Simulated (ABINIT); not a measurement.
```xyz
3
Lattice="0.0000 2.2984 2.2984 2.2984 0.0000 2.2984 2.2984 2.2984 0.0000" Properties=species:S:1:pos:R:3 pbc="T T T"
Li     1.1492     1.1492     1.1492
Li     3.4477     3.4477     3.4477
O      0.0000     0.0000     0.0000
```

Method: LDA (PW92), norm-conserving pseudopotentials (PseudoDojo nc-sr-04 LDA standard) (plane waves; ABINIT).

The set-up and first iterations of an ABINIT log for Li2O (Fm-3m, 3 atoms in the cell):

```
 Symmetries : space group Fm -3 m (#225); Bravais cF (face-center cubic)

 -outvars: echo values of preprocessed input variables --------
            acell      6.1425531853E+00  6.1425531853E+00  6.1425531853E+00 Bohr
          dilatmx      1.08000000E+00
             ecut      2.49895413E+01 Hartree
           ecutsm      5.00000000E-01 Hartree
           enunit           1
           ionmov           3
              ixc       -1012
         kptrlatt        3    0    0      0    3    0      0    0    3
          kptrlen      1.84276596E+01
            natom           3
            nband          11
            ngfft          30      30      30
             nkpt           4
            nstep          50
             nsym          48
            ntime          40
           ntypat           2
           occopt           3
          optcell           2
            rprim      0.0000000000E+00  7.0710678120E-01  7.0710678120E-01
   [... lines left out ...]
                       7.5000000000E-01  7.5000000000E-01  7.5000000000E-01
                       0.0000000000E+00  0.0000000000E+00  0.0000000000E+00
            znucl        3.00000    8.00000

== DATASET  1 ==================================================================

 Real(R)+Recip(G) space primitive vectors, cartesian coordinates (Bohr,Bohr^-1):
 R(1)=  0.0000000  4.3434410  4.3434410  G(1)= -0.1151161  0.1151161  0.1151161
 R(2)=  4.3434410  0.0000000  4.3434410  G(2)=  0.1151161 -0.1151161  0.1151161
 R(3)=  4.3434410  4.3434410  0.0000000  G(3)=  0.1151161  0.1151161 -0.1151161
 Unit cell volume ucvol=  1.6388220E+02 bohr^3
 Angles (23,13,12)=  6.00000000E+01  6.00000000E+01  6.00000000E+01 degrees

 getcut: wavevector=  0.0000  0.0000  0.0000  ngfft=  30  30  30
         ecut(hartree)=     29.148   => boxcut(ratio)=   2.01181

12 -1012 1 -1 1944                            pspcod,pspxc,lmax,lloc,mmax
     nproj     2     2     0

12 -1012 2 -1 926                             pspcod,pspxc,lmax,lloc,mmax
     nproj     2     2     1

   1.38044375E+02                                ecore*ucvol(ha*bohr**3)

_setup2: Arith. and geom. avg. npw (full set) are    1230.481    1230.444

=== [ionmov= 3] Broyden-Fletcher-Goldfard-Shanno method (forces,Tot energy)

--- Iteration: ( 1/40) Internal Cycle: (1/1)

---SELF-CONSISTENT-FIELD CONVERGENCE--------------------------------------------
--- !BeginCycle
solver: {iscf: 7, nstep: 50, nline: 4, wfoptalg: 0, }
tolerances: {tolvrs: 1.00E-11, }
...

     iter   Etot(hartree)      deltaE(h)  residm     vres2
 ETOT  1  -30.724349976404    -3.072E+01 2.422E-02 2.720E+02
 ETOT  2  -30.680261862721     4.409E-02 5.762E-04 3.427E+02
 ETOT  3  -30.835769728206    -1.555E-01 4.125E-03 5.801E+00
 ETOT  4  -30.838110159053    -2.340E-03 1.238E-04 1.641E-02
 ETOT  5  -30.838113139791    -2.981E-06 7.727E-06 1.006E-03
```

Q: How does the run end?

A: The relaxation ended unconverged. It gives no final result for the task that was set. The log goes on:

```
 ETOT  6  -30.838113623182    -4.834E-07 1.702E-05 2.976E-05
 ETOT  7  -30.838113627009    -3.827E-09 9.582E-07 6.273E-07
 ETOT  8  -30.838113627100    -9.133E-11 2.426E-06 2.653E-08
 ETOT  9  -30.838113627113    -1.317E-11 1.256E-07 3.304E-11
 ETOT 10  -30.838113627114    -4.476E-13 3.314E-07 8.641E-14
 At SCF step   10       vres2   =  8.64E-14 < tolvrs=  1.00E-11 =>converged.

 Cartesian components of stress tensor (hartree/bohr^3)
  sigma(1 1)=  2.06318983E-04  sigma(3 2)=  0.00000000E+00
  sigma(2 2)=  2.06318983E-04  sigma(3 1)=  0.00000000E+00
  sigma(3 3)=  2.06318983E-04  sigma(2 1)=  0.00000000E+00

---OUTPUT-----------------------------------------------------------------------

 Cartesian coordinates (xcart) [bohr]
  2.17172050560365E+00  2.17172050560365E+00  2.17172050560365E+00
  6.51516151681094E+00  6.51516151681094E+00  6.51516151681094E+00
  0.00000000000000E+00  0.00000000000000E+00  0.00000000000000E+00
 Reduced coordinates (xred)
  2.50000000000000E-01  2.50000000000000E-01  2.50000000000000E-01
  7.50000000000000E-01  7.50000000000000E-01  7.50000000000000E-01
  0.00000000000000E+00  0.00000000000000E+00  0.00000000000000E+00
 Cartesian forces (fcart) [Ha/bohr]; max,rms= 0.00000E+00 0.00000E+00 (free atoms)
   [... lines left out ...]
 fconv : WARNING -
 Fermi (or HOMO) energy (eV) =   5.24698   Average Vxc (eV)= -10.46075
   [... lines left out ...]
internal            : -3.08392960799011E+01
'-kT*entropy'       :  3.76319665007429E-16
total_energy        : -3.08392960799011E+01
total_energy_eV     : -8.39179923602383E+02
band_energy         : -7.12262222675860E+00
...

-Cartesian components of stress tensor (GPa)         [Pressure= -3.6101E+00 GPa]
- sigma(1 1)=  3.61007300E+00  sigma(3 2)=  0.00000000E+00
- sigma(2 2)=  3.61007300E+00  sigma(3 1)=  0.00000000E+00
- sigma(3 3)=  3.61007300E+00  sigma(2 1)=  0.00000000E+00

 Calculation completed.
```

The starting cell has typed, rounded lattice constants, without a prior relaxation at this level. Its lattice was rescaled by up to half a per cent.

The run was DFT, LDA (PW92), plane waves, norm-conserving pseudopotentials (PseudoDojo nc-sr-04 LDA standard). Main settings of its input:

| setting | value |
|---|---|
| pseudos | [Li.upf, O.upf] |
| ecut | 680 eV |
| occopt | 3 |
| tsmear | 0.00073499 Ha |
| ngkpt | 3 3 3 |
| nshiftk | 1 |
| shiftk | 0 0 0 |
| ecutsm | 0.5 Ha |
| potentials | PseudoDojo nc-sr-04 LDA standard |
| nband | 11 |
| kptopt | 1 |
| nstep | 50 |
